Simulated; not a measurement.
# Transmission past a defect: armchair graphene nanoribbon (N = 6, H edges), O in place of one C

Aim: how much does this defect scatter, and at which energies?

Method: DFT PBE, plane waves, PAW; relaxation of a wire's period, in the first sound run; inputs show where later runs differ.

### Step 1. The structure

The cell holds 16 atoms: 12 C and 4 H. Cell: a = 15.002 Å, b = 7.000 Å, c = 4.260 Å, α = 90.0°, β = 90.0°, γ = 90.0°. Vacuum lies along a and b. The structure's axis is c.

Coordinates:

```cif
data_structure
_symmetry_space_group_name_H-M 'P 1'
_symmetry_Int_Tables_number 1
_cell_length_a 15.0020
_cell_length_b 7.0000
_cell_length_c 4.2600
_cell_angle_alpha 90.000
_cell_angle_beta 90.000
_cell_angle_gamma 90.000
_cell_volume 447.36
loop_
_atom_site_label
_atom_site_type_symbol
_atom_site_fract_x
_atom_site_fract_y
_atom_site_fract_z
_atom_site_occupancy
C1 C 0.29507 0.50000 0.00000 1
C2 C 0.45902 0.50000 0.00000 1
C3 C 0.62296 0.50000 0.00000 1
C4 C 0.29507 0.50000 0.33333 1
C5 C 0.45902 0.50000 0.33333 1
C6 C 0.62296 0.50000 0.33333 1
H7 H 0.76670 0.50000 0.37441 1
H8 H 0.23330 0.50000 0.45892 1
C9 C 0.37704 0.50000 0.50000 1
C10 C 0.54099 0.50000 0.50000 1
C11 C 0.70493 0.50000 0.50000 1
C12 C 0.37704 0.50000 0.83333 1
C13 C 0.54099 0.50000 0.83333 1
C14 C 0.70493 0.50000 0.83333 1
H15 H 0.23330 0.50000 0.87441 1
H16 H 0.76670 0.50000 0.95892 1
```

### Step 2. Relaxation of atoms and period

Band widths follow the bond lengths, so the wire is relaxed first. The atoms and the third cell vector are free; the box across stays fixed as vacuum. A Fermi-Dirac smearing is set since the result may be a metal. The pressure printed is a third of the stress's trace over the whole box, vacuum included; only the stress along the axis is relaxed.

Input file input.yaml:

```yaml
crystal:
  lattice:
    - [15.002, 0.0, 0.0]
    - [0.0, 7.0, 0.0]
    - [0.0, 0.0, 4.26]
  atoms:
    - { symbol: C, position: [0.295070469, 0.5, 0.0] }
    - { symbol: C, position: [0.459016086, 0.5, 0.0] }
    - { symbol: C, position: [0.622961703, 0.5, 0.0] }
    - { symbol: C, position: [0.295070469, 0.5, 0.333333333] }
    - { symbol: C, position: [0.459016086, 0.5, 0.333333333] }
    - { symbol: C, position: [0.622961703, 0.5, 0.333333333] }
    - { symbol: H, position: [0.766702755, 0.5, 0.374413146] }
    - { symbol: H, position: [0.233302226, 0.5, 0.458920188] }
    - { symbol: C, position: [0.377043278, 0.5, 0.5] }
    - { symbol: C, position: [0.540988895, 0.5, 0.5] }
    - { symbol: C, position: [0.704934512, 0.5, 0.5] }
    - { symbol: C, position: [0.377043278, 0.5, 0.833333333] }
    - { symbol: C, position: [0.540988895, 0.5, 0.833333333] }
    - { symbol: C, position: [0.704934512, 0.5, 0.833333333] }
    - { symbol: H, position: [0.233302226, 0.5, 0.874413146] }
    - { symbol: H, position: [0.766702755, 0.5, 0.958920188] }
kpoints:
  mp_grid: { grid: [1, 1, 19] }
scf:
  occupations: { method: fermi_dirac, width: 0.05 }
hamiltonian:
  xc: pbe
relax:
  cell: { fix: [a, b, alpha, beta, gamma] }
  max_steps: 60
```

Run with:

```console
$ dft run input.yaml --threads 4 --pin off --max-ram 16384MiB --backend cpu --events-out ev --progress --plain --runs-dir out
```

Numbers of over 12 decimals in the logs are rounded to 6 here.

What it wrote:

```text
Engine: dft, aarch64-unknown-linux-gnu
Pseudopotentials: kind: paw
Pseudopotential: C, paw, valence charge 4, recommended cutoff 420 eV (normal), C.paw
Pseudopotential: H, paw, valence charge 1, recommended cutoff 420 eV (normal), H.paw
Functional definition: PBE
  parameter kappa = 0.804
  parameter beta = 0.066725
  exchange = pbe_x(kappa = kappa, mu = beta*pi^2/3)
  correlation = pbe_c(beta = beta)
Crystal: 16 atoms, lattice volume = 447.360 Å³
Basis set: ecut = 420 eV, 8735 PW (Γ), exchange–correlation on 216×96×60 points (8 copies of the dense FFT grid, shifted against one another)
Bands: 42, of which v1, the nominal top of the filled ones, is band 26 counted from 1 (25 counted from 0)
Symmetry: 8 space group operations
Space group: Pmma (ITA 51), of the structure as read, at distance tolerance 7.6e-5 Å
k-points: 10 of 19
Non-local potential: C, projectors of the file, l = 0: 2, l = 1: 2, l = 2: 1
Non-local potential: H, projectors of the file, l = 0: 2, l = 1: 1
PAW form: soft (Blöchl's): semilocal exchange-correlation on the pseudo side does not see the compensation charge
PAW one-centre angular grid: C, 110 points (default); XC on 64 Gauss nodes
PAW one-centre angular grid: H, 110 points (default); XC on 64 Gauss nodes
Initial density: superposition of atomic densities (neutral atoms: chi_scale 0, normalization atom), corrected by the library's trained network
Initial wavefunctions: pseudopotential atomic-orbital guess
Functional: x = pbe(κ = 0.804, μ = 0.219515), c = pbe(β = 0.066725)
SCF iter   1: F=—  HF=-3074.349757 eV  |F-HF|=—  |Δ(HF+E_count)|=         —  Δρ=2.51e-3  dr2=1.08e-1  ethr=1.77e-3  ⟨swp⟩=9.4  Hψ=2466  notcnv=0  defer=61
preconditioner: auto → Resta (q_TF=auto, 1.906 Å⁻¹)  ε∞=1.8  [insulator: Δε(μ)=0.949 eV  Ē_g=13.966 eV  σ=0.050 eV  W_gap=1.00  n_scr=54 (ndim 8)  ℏωp=12.7 eV  f_vac=0.642  D(μ)=0.00/eV (n_scr^D=0)  ε∞_Penn≈1.8  vacuum switching on, ρ_ref=1.4e-2 e/Å³]
SCF iter   2: F=—  HF=-3074.329633 eV  |F-HF|=—  |Δ(HF+E_count)|=   2.01e-2  Δρ=2.06e-3  dr2=3.04e-2  ethr=2.08e-4  ⟨swp⟩=2.6  Hψ=709  notcnv=0  defer=92
SCF iter   3: F=—  HF=-3074.324548 eV  |F-HF|=—  |Δ(HF+E_count)|=   5.09e-3  Δρ=8.66e-4  dr2=3.66e-3  ethr=5.84e-5  ⟨swp⟩=2.0  Hψ=544  notcnv=0  defer=92
SCF iter   4: F=—  HF=-3074.325129 eV  |F-HF|=—  |Δ(HF+E_count)|=   5.81e-4  Δρ=2.51e-4  dr2=2.75e-4  ethr=7.04e-6  ⟨swp⟩=2.4  Hψ=614  notcnv=0  defer=92
SCF iter   5: F=—  HF=-3074.325425 eV  |F-HF|=—  |Δ(HF+E_count)|=   2.95e-4  Δρ=6.89e-5  dr2=2.03e-5  ethr=5.29e-7  ⟨swp⟩=2.2  Hψ=611  notcnv=0  defer=92
SCF iter   6: F=—  HF=-3074.325571 eV  |F-HF|=—  |Δ(HF+E_count)|=   1.46e-4  Δρ=2.25e-5  dr2=1.78e-6  ethr=3.90e-8  ⟨swp⟩=2.0  Hψ=693  notcnv=0  defer=92
SCF iter   7: F=-3074.325572 eV  HF=-3074.325571 eV  |F-HF|=9.00e-8  |Δ(HF+E_count)|=   2.86e-7  Δρ=4.54e-6  dr2=4.85e-8  ethr=1.92e-10  ⟨swp⟩=3.5  Hψ=1570  notcnv=0
SCF 1 converged in 7 iterations: F = -3074.325572 eV  dr2 = 4.85e-8
  greatest PAW one-centre occupation: 0.674 electrons in one spin orbital (limit 2), on the C atom at site 12 (counted from 0), in its partial waves of l = 0
relax step   1: F+E_penalty+E_count = -3074.32557155 eV  Δ(F+E_penalty+E_count) = +0.000e0 eV  max|allowed force component| = 2.219e0 eV/Å  Δτ_max = 0.0000 Å  P = +0.413 GPa  Ω = 447.360 Å³  fix = [a, b, alpha, beta, gamma]  reactions: a -0.037, b +0.099 GPa  (7 SCF iters, dr2 threshold 1.00e-7 eV, accepted)
Crystal: 16 atoms, lattice volume = 451.996 Å³
Basis set: ecut = 420 eV, 8807 PW (Γ), exchange–correlation on 216×96×60 points (8 copies of the dense FFT grid, shifted against one another)
Initial density: handed on by an earlier stage of this run
Initial wavefunctions: those handed on with the density
iter 1 solved again at ethr=1.72e-4 eV; its pass at ethr=3.10e-3 eV (dr2=8.96e-2 eV) is discarded
SCF iter   1: F=—  HF=-3074.557398 eV  |F-HF|=—  |Δ(HF+E_count)|=         —  Δρ=5.33e-3  dr2=9.40e-2  ethr=1.72e-4  ⟨swp⟩=4.4  Hψ=1881  notcnv=0
preconditioner: auto → Resta (q_TF=auto, 1.903 Å⁻¹)  ε∞=1.8  [insulator: Δε(μ)=1.049 eV  Ē_g=13.717 eV  σ=0.050 eV  W_gap=1.00  n_scr=54 (ndim 8)  ℏωp=12.6 eV  f_vac=0.649  D(μ)=0.00/eV (n_scr^D=0)  ε∞_Penn≈1.8  vacuum switching on, ρ_ref=1.4e-2 e/Å³]
SCF iter   2: F=—  HF=-3074.536433 eV  |F-HF|=—  |Δ(HF+E_count)|=   2.10e-2  Δρ=2.25e-3  dr2=1.46e-2  ethr=1.72e-4  ⟨swp⟩=2.2  Hψ=782  notcnv=0
SCF iter   3: F=—  HF=-3074.535134 eV  |F-HF|=—  |Δ(HF+E_count)|=   1.30e-3  Δρ=1.01e-3  dr2=3.41e-3  ethr=2.80e-5  ⟨swp⟩=2.5  Hψ=690  notcnv=0
SCF iter   4: F=—  HF=-3074.534939 eV  |F-HF|=—  |Δ(HF+E_count)|=   1.95e-4  Δρ=3.07e-4  dr2=3.08e-4  ethr=6.56e-6  ⟨swp⟩=2.3  Hψ=599  notcnv=0
SCF iter   5: F=—  HF=-3074.535112 eV  |F-HF|=—  |Δ(HF+E_count)|=   1.73e-4  Δρ=7.92e-5  dr2=2.52e-5  ethr=5.92e-7  ⟨swp⟩=2.1  Hψ=617  notcnv=0
SCF iter   6: F=-3074.535115 eV  HF=-3074.535114 eV  |F-HF|=4.72e-7  |Δ(HF+E_count)|=   2.73e-6  Δρ=1.97e-5  dr2=1.36e-6  ethr=3.08e-9  ⟨swp⟩=3.8  Hψ=1655  notcnv=0
SCF 2 converged in 6 iterations: F = -3074.535115 eV  dr2 = 1.36e-6
  greatest PAW one-centre occupation: 0.675 electrons in one spin orbital (limit 2), on the C atom at site 13 (counted from 0), in its partial waves of l = 0
relax step   2: F+E_penalty+E_count = -3074.53511496 eV  Δ(F+E_penalty+E_count) = -2.095e-1 eV  max|allowed force component| = 5.990e-1 eV/Å  Δτ_max = 0.0490 Å  P = +0.109 GPa  Ω = 451.996 Å³  energy of the carried Pulay correction = -4.346e-3 eV  fix = [a, b, alpha, beta, gamma]  reactions: a +0.184, b +0.087 GPa  (6 SCF iters, dr2 threshold 1.60e-6 eV, accepted)
Crystal: 16 atoms, lattice volume = 452.640 Å³
Basis set: ecut = 420 eV, 8831 PW (Γ), exchange–correlation on 216×96×60 points (8 copies of the dense FFT grid, shifted against one another)
iter 1 solved again at ethr=1.90e-5 eV; its pass at ethr=3.10e-3 eV (dr2=9.88e-3 eV) is discarded
SCF iter   1: F=—  HF=-3074.555135 eV  |F-HF|=—  |Δ(HF+E_count)|=         —  Δρ=1.72e-3  dr2=1.04e-2  ethr=1.90e-5  ⟨swp⟩=2.3  Hψ=1638  notcnv=0
preconditioner: auto → Resta (q_TF=auto, 1.902 Å⁻¹)  ε∞=1.8  [insulator: Δε(μ)=1.088 eV  Ē_g=13.722 eV  σ=0.050 eV  W_gap=1.00  n_scr=54 (ndim 8)  ℏωp=12.6 eV  f_vac=0.647  D(μ)=0.00/eV (n_scr^D=0)  ε∞_Penn≈1.8  vacuum switching on, ρ_ref=1.4e-2 e/Å³]
SCF iter   2: F=—  HF=-3074.552538 eV  |F-HF|=—  |Δ(HF+E_count)|=   2.60e-3  Δρ=7.12e-4  dr2=1.68e-3  ethr=1.90e-5  ⟨swp⟩=2.0  Hψ=608  notcnv=0
SCF iter   3: F=—  HF=-3074.552315 eV  |F-HF|=—  |Δ(HF+E_count)|=   2.23e-4  Δρ=3.32e-4  dr2=4.23e-4  ethr=3.24e-6  ⟨swp⟩=2.3  Hψ=647  notcnv=0
SCF iter   4: F=—  HF=-3074.552425 eV  |F-HF|=—  |Δ(HF+E_count)|=   1.10e-4  Δρ=8.54e-5  dr2=2.10e-5  ethr=8.13e-7  ⟨swp⟩=2.1  Hψ=597  notcnv=0
SCF iter   5: F=—  HF=-3074.552428 eV  |F-HF|=—  |Δ(HF+E_count)|=   2.63e-6  Δρ=2.14e-5  dr2=1.99e-6  ethr=4.04e-8  ⟨swp⟩=2.2  Hψ=647  notcnv=0
SCF iter   6: F=-3074.552428 eV  HF=-3074.552428 eV  |F-HF|=1.21e-8  |Δ(HF+E_count)|=   1.11e-7  Δρ=6.46e-6  dr2=1.46e-7  ethr=3.08e-9  ⟨swp⟩=5.0  Hψ=1321  notcnv=0
SCF 3 converged in 6 iterations: F = -3074.552428 eV  dr2 = 1.46e-7
  greatest PAW one-centre occupation: 0.677 electrons in one spin orbital (limit 2), on the C atom at site 13 (counted from 0), in its partial waves of l = 0
relax step   3: F+E_penalty+E_count = -3074.55242806 eV  Δ(F+E_penalty+E_count) = -1.731e-2 eV  max|allowed force component| = 8.162e-2 eV/Å  Δτ_max = 0.0129 Å  P = +0.067 GPa  Ω = 452.640 Å³  energy of the carried Pulay correction = -4.946e-3 eV  fix = [a, b, alpha, beta, gamma]  reactions: a -0.035, b +0.085 GPa  (6 SCF iters, dr2 threshold 1.60e-6 eV, accepted)
[...]
relax step   4: F+E_penalty+E_count = -3074.55266517 eV  Δ(F+E_penalty+E_count) = -2.371e-4 eV  max|allowed force component| = 3.281e-2 eV/Å  Δτ_max = 0.0013 Å  P = +0.026 GPa  Ω = 452.821 Å³  energy of the carried Pulay correction = -5.115e-3 eV  fix = [a, b, alpha, beta, gamma]  reactions: a -0.013, b +0.085 GPa  (4 SCF iters, dr2 threshold 4.16e-7 eV, accepted)
[...]
relax step   5: F+E_penalty+E_count = -3074.55271765 eV  Δ(F+E_penalty+E_count) = -5.249e-5 eV  max|allowed force component| = 3.434e-3 eV/Å  Δτ_max = 0.0006 Å  P = +0.032 GPa  Ω = 452.801 Å³  energy of the carried Pulay correction = -5.096e-3 eV  fix = [a, b, alpha, beta, gamma]  reactions: a +0.007, b +0.085 GPa  (4 SCF iters, dr2 threshold 6.73e-8 eV, accepted)
Initial wavefunctions: pseudopotential atomic-orbital guess (no wavefunctions were taken with the density)
iter 1 solved again at ethr=4.58e-7 eV; its pass at ethr=3.10e-3 eV (dr2=2.38e-4 eV) is discarded
SCF iter   1: F=—  HF=-3074.556679 eV  |F-HF|=—  |Δ(HF+E_count)|=         —  Δρ=6.59e-5  dr2=1.48e-6  ethr=4.58e-7  ⟨swp⟩=9.2  Hψ=4330  notcnv=0  defer=4
preconditioner: auto → Resta (q_TF=auto, 1.902 Å⁻¹)  ε∞=1.8  [insulator: Δε(μ)=1.113 eV  Ē_g=13.728 eV  σ=0.050 eV  W_gap=1.00  n_scr=54 (ndim 8)  ℏωp=12.6 eV  f_vac=0.648  D(μ)=0.00/eV (n_scr^D=0)  ε∞_Penn≈1.8  vacuum switching on, ρ_ref=1.4e-2 e/Å³]
SCF iter   2: F=—  HF=-3074.557607 eV  |F-HF|=—  |Δ(HF+E_count)|=   9.28e-4  Δρ=3.34e-5  dr2=3.68e-7  ethr=2.85e-9  ⟨swp⟩=2.9  Hψ=770  notcnv=0  defer=6
SCF iter   3: F=—  HF=-3074.557982 eV  |F-HF|=—  |Δ(HF+E_count)|=   3.74e-4  Δρ=3.71e-6  dr2=5.53e-8  ethr=7.07e-10  ⟨swp⟩=2.0  Hψ=744  notcnv=0  defer=8
SCF iter   4: F=—  HF=-3074.557989 eV  |F-HF|=—  |Δ(HF+E_count)|=   7.57e-6  Δρ=1.21e-6  dr2=8.63e-9  ethr=1.06e-10  ⟨swp⟩=2.0  Hψ=545  notcnv=0  defer=8
SCF iter   5: F=—  HF=-3074.557989 eV  |F-HF|=—  |Δ(HF+E_count)|=   6.63e-8  Δρ=5.16e-7  dr2=8.30e-10  ethr=1.66e-11  ⟨swp⟩=2.0  Hψ=529  notcnv=0  defer=8
SCF iter   6: F=-3074.557989 eV  HF=-3074.557989 eV  |F-HF|=6.28e-11  |Δ(HF+E_count)|=   5.35e-9  Δρ=1.43e-7  dr2=1.07e-10  ethr=1.00e-12  ⟨swp⟩=5.0  Hψ=1438  notcnv=0
SCF 6 converged in 6 iterations: F = -3074.557989 eV  dr2 = 1.07e-10
relax step   6: F+E_penalty+E_count = -3074.55798928 eV  Δ(F+E_penalty+E_count) = -5.272e-3 eV  max|allowed force component| = 2.805e-3 eV/Å  Δτ_max = 0.0000 Å  P = +0.046 GPa  Ω = 452.801 Å³  fix = [a, b, alpha, beta, gamma]  reactions: a +0.008, b +0.109 GPa  stress off target by 2.31e-2 GPa on what of the cell is left free  SCF on the basis re-selected at this cell (its energy is not comparable with the rows above)  (6 SCF iters)
basis re-selected at this cell: Δ(F+E_penalty+E_count) = -5.272e-3 eV, ΔP = +0.014 GPa vs the last step (what re-selecting the basis moved, of the pressure what is left beyond the Pulay correction that the steps carried, after the strain that the cell walked since its last selection, with what the two solves' SCF thresholds leave and, on support functions, any second-order correction that the steps lacked; it is no m [...]
SCF converged after 6 iterations
Free energy (F): -3074.557989 eV
Harris-Foulkes:  -3074.557989 eV  (|F-HF|=6.28e-11)
Internal energy: -3074.557987 eV  (E = F + TS)
E sigma→0 (E₀):  -3074.557988 eV
Entropy (-TS):   -0.000002 eV (-0.000 meV/atom)
Fermi energy:    -1.155890 eV
--- Per-component energies (eV) ---
  E_band       = -517.247382
  E_kinetic    = 1142.178901
  E_local      = -9699.735206  (includes V_loc(G=0)·N_el)
  E_nonlocal   = 334.701175
  E_hartree    = 4273.534453
  E_xc         = -610.394581
  E_vxc        = -757.151062  (∫ρ·V_xc dr)
  E_paw        = -1194.290697  (= ΣΔE_a)
  E_vpaw       = -84.304786  (= ΣTr[D̂ρ^β])
  E_aug_tail   = -0.005428  (compensation charges beyond the density's cutoff)
  E_ewald      = 2679.453395
  E_smearing   = -0.000002  (= −TS)
  E_closure    = -0.000000  (closes the sum)
  Σ components = -3074.557989   (vs F -3074.557989, Δ=0.00e0)
--- Forces (eV/Å), atoms counted from 1 ---
  atom   1  C      0.00138724    -0.00000000    -0.00280466
  atom   2  C     -0.00084978     0.00000000    -0.00098740
  atom   3  C     -0.00084859     0.00000000     0.00232381
  atom   4  C      0.00138724     0.00000000     0.00280466
  atom   5  C     -0.00084978     0.00000000     0.00098740
  atom   6  C     -0.00084859    -0.00000000    -0.00232381
  atom   7  H      0.00240445     0.00000000    -0.00062664
  atom   8  H     -0.00240445     0.00000000     0.00062664
  atom   9  C      0.00084859    -0.00000000     0.00232381
  atom  10  C      0.00084978     0.00000000    -0.00098740
  atom  11  C     -0.00138724    -0.00000000    -0.00280466
  atom  12  C      0.00084859     0.00000000    -0.00232381
  atom  13  C      0.00084978     0.00000000     0.00098740
  atom  14  C     -0.00138724     0.00000000     0.00280466
  atom  15  H     -0.00240445     0.00000000    -0.00062664
  atom  16  H      0.00240445     0.00000000     0.00062664
  max |Σ_I F_I| component: 1.73e-18 eV/Å
--- Stress (GPa, compression-positive) ---
        0.007560       0.000000       0.000000
        0.000000       0.108640       0.000000
        0.000000       0.000000       0.023138
  P = ⅓ Tr σ = 0.0464 GPa (0.464 kbar)
--- Relaxed structure (5 steps of the walk, 5 accepted, 1 SCFs on fresh bases) ---
  F+E_penalty+E_count = -3074.55798928 eV   max|allowed force component| = 2.805e-3 eV/Å   (the final SCF, on the basis selected at the relaxed cell)
  cell:  # Å, volume = 452.8012 Å³
    - [15.002, 0.0, 0.0]
    - [0.0, 7.0, 0.0]
    - [0.0, 0.0, 4.311817]
  atoms:
    - { symbol: C, position: [0.296865, 0.5, 0.00707722] }
    - { symbol: C, position: [0.458617, 0.5, 0.000435019] }
    - { symbol: C, position: [0.623195, 0.5, -0.0016888] }
    - { symbol: C, position: [0.296865, 0.5, 0.326256] }
    - { symbol: C, position: [0.458617, 0.5, 0.332898] }
    - { symbol: C, position: [0.623195, 0.5, 0.335022] }
    - { symbol: H, position: [0.767086, 0.5, 0.388178] }
    - { symbol: H, position: [0.232914, 0.5, 0.445155] }
    - { symbol: C, position: [0.376805, 0.5, 0.498311] }
    - { symbol: C, position: [0.541383, 0.5, 0.500435] }
    - { symbol: C, position: [0.703135, 0.5, 0.507077] }
    - { symbol: C, position: [0.376805, 0.5, 0.835022] }
    - { symbol: C, position: [0.541383, 0.5, 0.832898] }
    - { symbol: C, position: [0.703135, 0.5, 0.826256] }
    - { symbol: H, position: [0.232914, 0.5, 0.888178] }
    - { symbol: H, position: [0.767086, 0.5, 0.945155] }
```

The job ended after 17 s (4 threads of Arm Neoverse V1, shared host; peak memory 0.87 GiB).

Relaxation path:

```csv
step,energy less that of the first step (eV),largest force component (eV/Å),pressure (GPa),volume (Å³)
1,0.0000,2.2187,0.41,447.36
2,-0.2095,0.5990,0.11,452.00
3,-0.2269,0.0816,0.07,452.64
4,-0.2271,0.0328,0.03,452.82
5,-0.2271,0.0034,0.03,452.80
6*,-0.2324,0.0028,0.05,452.80
```

Relaxation steps marked * repeat the geometry before them on a plane-wave basis chosen anew for their cell, so energy and pressure can jump there.

Forces are held to the 8 operations that the run works with; a distortion that breaks them can't arise in this run.

```csv
cell as run,before,after,change
c (Å),4.260,4.312,+1.2 %
```

The atoms that moved most (Å, along periodic axes as changes of fractional coordinates times the final cell, across vacuum about the mean position):

```
atom      dx     dy      dz  length
  H8  -0.006  0.000  -0.059   0.060
 H16   0.006  0.000  -0.059   0.060
 H15  -0.006  0.000   0.059   0.060
  H7   0.006  0.000   0.059   0.060
  C1   0.027  0.000   0.031   0.041
 C11  -0.027  0.000   0.031   0.041
  C4   0.027  0.000  -0.031   0.041
 C14  -0.027  0.000  -0.031   0.041
```

This step gave:

- cell length along the wire: 4.312 Å

The cell's length comes to 4.312 Å with spin left out.

(Part 1 of 4 ends here.)

[Logs are printed without paths, hosts, clocks, repeated set-up lines and the standing remarks that a program may print on its own settings, such as how far it seeks lower states.]

[Hosts, paths, dates, database ids (printed as entryN), source tags and the programs' standing remarks are cut or masked in the printed files.]
